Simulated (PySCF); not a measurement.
Gas-phase reaction: 3 Te(CH3)2 ⇌ 3 H2Te + 2 C3H4 (allene) + 4 H

Computed with PySCF and rigid-rotor harmonic-oscillator thermochemistry at 1 bar. † marks an energy on the PBE0/def2-TZVP geometry and frequencies. MP2 freezes the core. Open shells (unrestricted): H (multiplicity 2); the rest are closed-shell singlets. B3LYP is the form with VWN-RPA correlation. Te: scalar-relativistic def2 core potential, no spin-orbit coupling. MP2 isn't extrapolated to the basis-set limit; its ΔH°(298 K) is 1266.8 kJ in def2-SVP and 1382.4 kJ in def2-TZVPP. The harmonic model lacks anharmonicity and excited electronic states, which grow with temperature; levels with a mode under 35 cm⁻¹ are left out. Soft modes under 120 cm⁻¹ make the harmonic entropy rough for Te(CH3)2.

ΔH° and ΔS° at 298 K: B3LYP/def2-TZVP† 1306 kJ, 686 J/K; BLYP/def2-TZVP† 1247 kJ, 686 J/K; HF/def2-TZVP† 1084 kJ, 686 J/K; MP2/def2-SVP† 1267 kJ, 686 J/K; LDA/def2-TZVP† 1466 kJ, 686 J/K.

### Question
With the heat capacities included, give log10 K (1 bar) at 800, 1000, 1400, 1600, 2000 K from B3LYP/def2-TZVP†, BLYP/def2-TZVP†, HF/def2-TZVP†, MP2/def2-SVP†, LDA/def2-TZVP†.

### Answer
```
T (K)  B3LYP/def2-TZVP†  BLYP/def2-TZVP†  HF/def2-TZVP†  MP2/def2-SVP†  LDA/def2-TZVP†
-----  ----------------  ---------------  -------------  -------------  --------------
800               -48.6            -44.7          -34.0          -46.0           -59.0
1000              -31.2            -28.1          -19.6          -29.2           -39.6
1400              -11.4             -9.2           -3.1          -10.0           -17.4
1600               -5.2             -3.3            2.0           -4.0           -10.5
2000                3.4              4.9            9.2            4.4            -0.8
```
